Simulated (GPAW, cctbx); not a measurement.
## Reading charge transfer from structure factors

MnZn3, Pm-3m (no. 221), a = 3.8031 Å, b = 3.8031 Å, c = 3.8031 Å, α = 90.00°, β = 90.00°, γ = 90.00°.

```csv
atom,mult.,x,y,z
Zn1,3,0,1/2,1/2
Mn1,1,0,0,0
```

The structure was built from the Cu3Au structure type, with a starting volume within about 10 % of a database entry's, and then relaxed; it need not be the stable form.

Absolute values of the static structure factors of the conventional cell from DFT (PBE, GPAW) against free spherical atoms, in electrons:

| hkl | d (Å) | free atoms | crystal |
| --- | --- | --- | --- |
| 010 | 3.803 | 5.37 | 5.09 |
| 011 | 2.689 | 5.31 | 5.18 |
| 111 | 2.196 | 87.51 | 87.19 |
| 020 | 1.901 | 82.54 | 82.25 |
| 021 | 1.701 | 4.89 | 4.82 |
| 121 | 1.553 | 4.75 | 4.69 |
| 022 | 1.345 | 68.37 | 68.43 |
| 122 | 1.268 | 4.35 | 4.34 |
| 030 | 1.268 | 4.35 | 4.37 |
| 031 | 1.203 | 4.22 | 4.23 |

**Question.** Which way does charge move, and which reflections show it best?

Project each element's phase sum on the total phase. |F| rises if density moves to atoms that scatter in phase and falls if it moves to atoms that scatter against it; the rule is for low angles, since changes of shape take over beyond. Where all elements are in phase the terms compete, and the compactness of the donor's and the acceptor's density matters too.

| hkl | Zn in phase | Mn in phase | change (e) | (%) |
| --- | --- | --- | --- | --- |
| 010 | +1.0 | -1.0 | -0.27 | -5.1 |
| 011 | +1.0 | -1.0 | -0.13 | -2.4 |
| 111 | +3.0 | +1.0 | -0.32 | -0.4 |
| 020 | +3.0 | +1.0 | -0.29 | -0.4 |
| 021 | +1.0 | -1.0 | -0.07 | -1.5 |
| 121 | +1.0 | -1.0 | -0.06 | -1.2 |
| 022 | +3.0 | +1.0 | +0.06 | +0.1 |
| 122 | +1.0 | -1.0 | -0.01 | -0.3 |

Low-angle reflections that set elements apart and change by more than 0.05 e: 010, 011 and 021. The signs fit a gain of density on Mn and a loss on Zn. The best witness is 010, -5.1 %, where Mn enters with -1.0. The real-space density agrees: Voronoi charges Zn +0.07, Mn -0.22 e. The shortest bond, Zn–Zn, has Δρ = +0.02 e/Å³ at its midpoint. Limits: a ferromagnetic start is the only order tried, and the real ground state may be antiferromagnetic or insulating.

Measured cost of the runs behind these results (MnZn3), on shared hosts:

| program | run | level | atoms | k-mesh | cutoff | hardware | wall time |
| --- | --- | --- | --- | --- | --- | --- | --- |
| GPAW | relaxation | PBE, spin-polarised | 4 | 5×5×5 | 570 eV | 4 MPI ranks of Arm Neoverse N1 | 49 s |
| GPAW | SCF and density | PBE, spin-polarised | 4 | 6×6×6 | 450 eV | 4 MPI ranks of Arm Neoverse N1 | 25 s |
| cctbx | structure factors | – | – | – | – | 1 thread of Arm Neoverse N1 | 0.43 s |

Each time is that of one step. Some steps read the files of earlier runs, which need not all be listed here.

[Outputs are excerpts: Python notices, other lines and further rows are left out; steps that failed or that the build refused (PBEsol, TPSS) are not shown.]

[Logs are printed without paths, hosts, clocks, repeated set-up lines and the standing remarks that a program may print on its own settings, such as how far it seeks lower states.]
